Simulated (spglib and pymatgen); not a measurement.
Sm5(In2Pt)2: one structure

Consider the following.

```
CELL_PARAMETERS angstrom
      8.18521     0.00000     0.00000
      0.00000    18.47737     0.00000
      0.00000     0.00000     3.72408
ATOMIC_POSITIONS crystal
  Sm 0.11630 0.41580 0.00000
  Sm 0.88370 0.58420 0.00000
  Sm 0.61630 0.08420 0.00000
  Sm 0.38370 0.91580 0.00000
  Sm 0.24222 0.22106 0.00000
  Sm 0.75778 0.77894 0.00000
  Sm 0.74222 0.27894 0.00000
  Sm 0.25778 0.72106 0.00000
  Sm 0.00000 0.00000 0.00000
  Sm 0.50000 0.50000 0.00000
  In 0.42731 0.35076 0.50000
  In 0.57269 0.64924 0.50000
  In 0.92731 0.14924 0.50000
  In 0.07269 0.85076 0.50000
  In 0.28939 0.06956 0.50000
  In 0.71061 0.93044 0.50000
  In 0.78939 0.43044 0.50000
  In 0.21061 0.56956 0.50000
  Pt 0.02292 0.30391 0.50000
  Pt 0.97708 0.69609 0.50000
  Pt 0.52292 0.19609 0.50000
  Pt 0.47708 0.80391 0.50000
```

**Question.** Find the space group, the conventional cell and the occupied Wyckoff positions.

**Answer.** Orthorhombic, point group mmm, Pearson symbol oP22; the primitive cell holds 22 atoms. Sites, in one of the equivalent choices of origin:

Space group Pbam (No. 55); a = 8.1852 Å, b = 18.4774 Å, c = 3.7241 Å, α = β = γ = 90.00°

```tsv
atom	site	symmetry	x	y	z
Sm	4g	..m	0.1163	0.4158	0.0000
Sm	4g	..m	0.2422	0.2211	0.0000
Sm	2a	..2/m	0.0000	0.0000	0.0000
In	4h	..m	0.4273	0.3508	0.5000
In	4h	..m	0.2894	0.0696	0.5000
Pt	4h	..m	0.0229	0.3039	0.5000
```

The structure is the DFT-relaxed one (GGA, GGA+U or r2SCAN) of Materials Project entry mp-1209194. By spglib and pymatgen, symprec 0.01 Å.
